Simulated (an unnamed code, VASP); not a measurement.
# Cross-check of HC2Cl (H-CC-Cl chair, 1 layer) between VASP and the unnamed code, part 2 of 2

Wanted: the spread between two codes on one cell, functional and k mesh. Of the first pair: The structure shown is the start of the unnamed-code relaxation below; VASP solves that cell, so the two are compared at the walk's first step.

VASP 6.6.1 and the unnamed code.

So far: The structure; the unnamed code: relaxation, PBE; VASP: single point, PBE, start cell, pair 1.

## Step 3: VASP: single point, PBE, start cell, pair 1 (continued)

Level of this step: PBE; plane waves and PAW (Cl, C, H) (VASP).

Numbers of over 12 decimals in the logs are rounded to 6 here.

Parts of OUTCAR (step 3):

```text
ion  position               nearest neighbor table
   1  0.667  0.333  0.413-   2 1.78
   2  0.667  0.333  0.505-   3 1.53   3 1.53   3 1.53   1 1.78
   3  0.333  0.667  0.531-   4 1.07   2 1.53   2 1.53   2 1.53
   4  0.333  0.667  0.587-   3 1.07

  LATTYP: Found a hexagonal cell.
 ALAT       =     2.5080000000
 C/A-ratio  =     7.7179692982

 Subroutine GETGRP returns: Found  6 space group operations
 (whereof  6 operations were pure point group operations)

The static configuration has the point symmetry C_3v.

 Found     19 irreducible k-points:

   k-points           NKPTS =     19   k-points in BZ     NKDIM =     19   number of bands    NBANDS=     14

   dimension x,y,z NGX =    20 NGY =   20 NGZ =  144
   dimension x,y,z NGXF=    40 NGYF=   40 NGZF=  288

   ENCUT  =  520.0 eV  38.22 Ry    6.18 a.u.   4.66  4.66 35.99*2*pi/ulx,y,z

   NELECT =      16.0000    total number of electrons

 k-points in reciprocal lattice and weights: Automatic mesh
   0.00000000  0.00000000  0.00000000       0.007
   0.08333333  0.00000000  0.00000000       0.042
   0.16666667  0.00000000  0.00000000       0.042
   0.25000000  0.00000000  0.00000000       0.042
   0.33333333  0.00000000  0.00000000       0.042
   0.41666667  0.00000000  0.00000000       0.042
   0.50000000  0.00000000  0.00000000       0.021
   0.08333333  0.08333333  0.00000000       0.042
   0.16666667  0.08333333  0.00000000       0.083
[...]
0.33333333  0.25000000  0.00000000       0.083
   0.33333333  0.33333333  0.00000000       0.014

 dipolmoment           0.000000      0.000000     -0.008305 electrons x Angstroem

 average (electrostatic) potential at core
       1 -96.8102       2 -57.3929       3 -56.5469       4 -40.0768

 E-fermi :   1.0991

 k-point     1 :       0.0000    0.0000    0.0000
  band No.  band energies     occupation
    ...
      3     -12.2472      2.00000
      4      -6.8805      2.00000
      5      -3.2877      2.00000
      6      -3.2877      2.00000
      7       0.4307      2.00000
      8       1.7338      0.00001
      9       1.7338      0.00001
     10       2.1581      0.00000
     11       3.1174      0.00000
     12       4.0094      0.00000
    ...

 k-point     2 :       0.0833    0.0000    0.0000
  band No.  band energies     occupation
    ...
      4      -6.8029      2.00000
      5      -4.0972      2.00000
      6      -3.6217      2.00000
      7       0.4186      2.00000
      8       0.9766      1.84100
      9       1.5197      0.00044
     10       2.3887      0.00000
     11       3.3361      0.00000
     12       4.2101      0.00000
     13       4.5866      0.00000
    ...

 k-point     3 :       0.1667    0.0000    0.0000
  band No.  band energies     occupation
    ...
      4      -6.6565      2.00000
      5      -5.9485      2.00000
      6      -4.3925      2.00000
      7      -1.3446      2.00000
      8       0.9621      1.87858
      9       1.2851      0.04733
     10       2.7778      0.00000
     11       3.9813      0.00000
     12       4.6200      0.00000
     13       5.1577      0.00000
    ...

  Total       10.6781256     10.6781284      0.9559940      0.0000000     -0.0000000      0.0000000
  in kB      162.2517073    162.2517502     14.5261127      0.0000000     -0.0000000      0.0000000
  external PRESSURE =     113.0098568 kB  Pullay stress =       0.0000000 kB

  energy-cutoff  :      520.00
  volume of cell :      105.44
      direct lattice vectors                 reciprocal lattice vectors
     2.508000000  0.000000000  0.000000000     0.398724083  0.230203426  0.000000000
    -1.254000000  2.171992000  0.000000000     0.000000000  0.460406852  0.000000000
     0.000000000  0.000000000 19.356667000     0.000000000  0.000000000  0.051661787

 POSITION                                       TOTAL-FORCE (eV/Angst)
 -----------------------------------------------------------------------------------
      1.25400      0.72400      8.00000        -0.000000     -0.000000     -0.011993
      1.25400      0.72400      9.78000         0.000000      0.000000      1.079234
      0.00000      1.44799     10.28667         0.000000     -0.000000     -2.487020
      0.00000      1.44799     11.35667         0.000000     -0.000000      1.419778
 -----------------------------------------------------------------------------------
    total drift:                               -0.000000      0.000585     -0.000244

  FREE ENERGIE OF THE ION-ELECTRON SYSTEM (eV)
  ---------------------------------------------------
  free  energy   TOTEN  =       -20.9221717366 eV

  energy  without entropy=      -20.9158361323  energy(sigma->0) =      -20.91900393

 vacuum level on the upper side and lower side of the slab         3.423         3.701

 total charge
# of ion       s       p       d       tot
------------------------------------------
    1        1.633   3.571   0.000   5.204
    2        0.829   1.675   0.000   2.504
    3        0.842   1.788   0.000   2.630
    4        0.663   0.053   0.000   0.716
--------------------------------------------------
tot          3.967   7.086   0.000  11.053

[... 3 further parts left out ...]
```

## Step 4: Comparison

Known differences besides the potentials themselves: the cutoff is 420 eV in the unnamed code and 520 eV in VASP. Total energies have different zeros and are not compared.

Forces (eV/Å; atoms numbered as in POSCAR):

| atom | unnamed code x, y, z | VASP x, y, z |
| --- | --- | --- |
| Cl1 | 0.000, 0.000, -0.135 | 0.000, 0.000, -0.012 |
| C2 | 0.000, 0.000, 1.228 | 0.000, 0.000, 1.079 |
| C3 | 0.000, 0.000, -2.496 | 0.000, 0.000, -2.487 |
| H4 | 0.000, 0.000, 1.403 | 0.000, 0.000, 1.420 |

The forces differ by 56 meV/Å r.m.s., which is 6.3 % of the r.m.s. force of 0.883 eV/Å (both taken over all components). Where the cell holds vacuum, a pressure given here is an average over it and none of the material.

## Step 5: unnamed code: relaxation, PBE

This run makes the geometry at which the two programs are then compared.

The structure compared here is the end of the unnamed-code relaxation.

This is the run of step 2 again, met here at its other cell.

## Step 6: VASP: single point, PBE, cell relaxed in part, pair 2

The same cell, functional, mesh and smearing now go to VASP, with its own data sets.

File INCAR:

```
SYSTEM = HC2Cl
PREC = Accurate
ENCUT = 600
EDIFF = 1E-06
NELM = 120
ISMEAR = -1
SIGMA = 0.05
LREAL = .FALSE.
ALGO = Normal
GGA = PE
NBANDS = 14
LORBIT = 11
LWAVE = .FALSE.
LCHARG = .FALSE.
ISIF = 2
LDIPOL = .TRUE.
IDIPOL = 3
DIPOL = 0.5 0.5 0.51
LVHAR = .TRUE.
LASPH = .TRUE.
GGA_COMPAT = .FALSE.
EFERMI = MIDGAP
NELMDL = -8
```

File POSCAR:

```
HC2Cl
1.0
    2.7598564278      0.0000000000      0.0000000000
   -1.3799282139      2.3901057773      0.0000000000
    0.0000000000      0.0000000000     19.3566666667
Cl C H
1 2 1
Direct
    0.6666666667      0.3333333333      0.4144345959
    0.6666666667      0.3333333333      0.5055314027
    0.3333333333      0.6666666667      0.5298054675
    0.3333333333      0.6666666667      0.5869084030
```

File KPOINTS:

```
Automatic mesh
0
Gamma
12 12 1
0 0 0
```

Potentials, in the order of the species: Cl, C and H (PBE family, release 64).

Launch:

```bash
mpirun -np 1 vasp_std
```

What it wrote:

```text
[... set-up lines as in an earlier step ...]
 entering main loop
       N       E                     dE             d eps       ncg     rms          rms(c)
DAV:   1     0.132554695578E+03    0.13255E+03   -0.64372E+03   532   0.984E+02
DAV:   2    -0.749591551293E+01   -0.14005E+03   -0.12569E+03   874   0.193E+02
DAV:   3    -0.225892912179E+02   -0.15093E+02   -0.14820E+02   726   0.761E+01
DAV:   4    -0.229397228057E+02   -0.35043E+00   -0.34808E+00   778   0.134E+01
[...]
DAV:  24    -0.219545733816E+02   -0.78680E-05   -0.51541E-07   516   0.204E-03    0.379E-04
DAV:  25    -0.219545751249E+02   -0.17434E-05   -0.13067E-07   530   0.103E-03    0.173E-04
DAV:  26    -0.219545758612E+02   -0.73626E-06   -0.13897E-07   466   0.786E-04
   1 F= -.21954576E+02 E0= -.21954535E+02  d E =-.816790E-04
```

From OUTCAR (step 6):

```text
  Total       -0.0448705     -0.0448705     -0.2169816      0.0000000      0.0000000      0.0000000
  in kB       -0.5630372     -0.5630372     -2.7226976      0.0000000      0.0000000      0.0000000
  external PRESSURE =      -1.2829240 kB  Pullay stress =       0.0000000 kB

 POSITION                                       TOTAL-FORCE (eV/Angst)
 -----------------------------------------------------------------------------------
      1.37993      0.79670      8.02207         0.000000     -0.000000      0.112813
      1.37993      0.79670      9.78540        -0.000000      0.000000     -0.111465
     -0.00000      1.59340     10.25527         0.000000     -0.000000     -0.021289
     -0.00000      1.59340     11.36059         0.000000      0.000000      0.019941
 -----------------------------------------------------------------------------------
    total drift:                               -0.000000      0.000000      0.000077

  FREE ENERGIE OF THE ION-ELECTRON SYSTEM (eV)
  ---------------------------------------------------
  free  energy   TOTEN  =       -21.9545758612 eV

  energy  without entropy=      -21.9544941822  energy(sigma->0) =      -21.95453502

[... 1 part as in an earlier step ...]

[... 2 further parts left out ...]
[key lines of the parts left out:]
E-fermi :   0.4728
```

## Step 7: Differences

What differs besides the data sets and the points named for the pairs above, as far as they apply: the cutoff is 420 eV in the unnamed code and 600 eV in VASP; the unnamed code's pressure holds a Pulay correction, VASP's none. Total energies have different zeros and are not compared.

Compared:

| quantity | unnamed code | VASP | difference |
| --- | --- | --- | --- |
| pressure (GPa) | 0.00 | -0.13 | +0.13 |
| gap on the k mesh (eV) | 0.505 | 0.535 | -0.030 |

Forces (eV/Å; atoms numbered as in POSCAR):

| atom | unnamed code x, y, z | VASP x, y, z |
| --- | --- | --- |
| Cl1 | 0.000, 0.000, 0.000 | 0.000, 0.000, 0.113 |
| C2 | 0.000, 0.000, 0.000 | 0.000, 0.000, -0.111 |
| C3 | 0.000, 0.000, 0.000 | 0.000, 0.000, -0.021 |
| H4 | 0.000, 0.000, 0.000 | 0.000, 0.000, 0.020 |

The forces differ by 47 meV/Å r.m.s., where the r.m.s. force is 0.000 eV/Å in the unnamed code and 0.047 eV/Å in VASP: the atoms lie near their places of rest in the unnamed code, so a percentage would say little (all taken over all components). A gap on the mesh is an upper bound, since the band edges may lie between its points. Where the cell holds vacuum, a pressure given here is an average over it and none of the material.

## Step 8: Outcome

| Item | Value |
| --- | --- |
| r.m.s. force difference (single point, PBE, start cell, pair 1) | 6.3 % of the r.m.s. force |
| r.m.s. force difference (single point, PBE, cell relaxed in part, pair 2) | 47 meV/Å |

The r.m.s. force difference is 47 meV/Å (single point, PBE, cell relaxed in part, pair 2), beyond the 12 meV/Å picked in this series as the mark of a large difference. What causes the difference of the single point, PBE, start cell, pair 1 pair stays open here. What causes the difference of the single point, PBE, cell relaxed in part, pair 2 pair stays open here. Such differences can come from data sets, numerical settings and the points named under the comparisons, not from the functional's error against experiment.

[Lines on the potential files, build, host, timing and source positions are cut from VASP's logs without a mark.]

[Logs are printed without paths, hosts, clocks, repeated set-up lines and the standing remarks that a program may print on its own settings, such as how far it seeks lower states.]

[Hosts, paths, dates, database ids (printed as entryN), source tags and the programs' standing remarks are cut or masked in the printed files.]

[VASP runs that did not converge can be left out without a line of their own.]
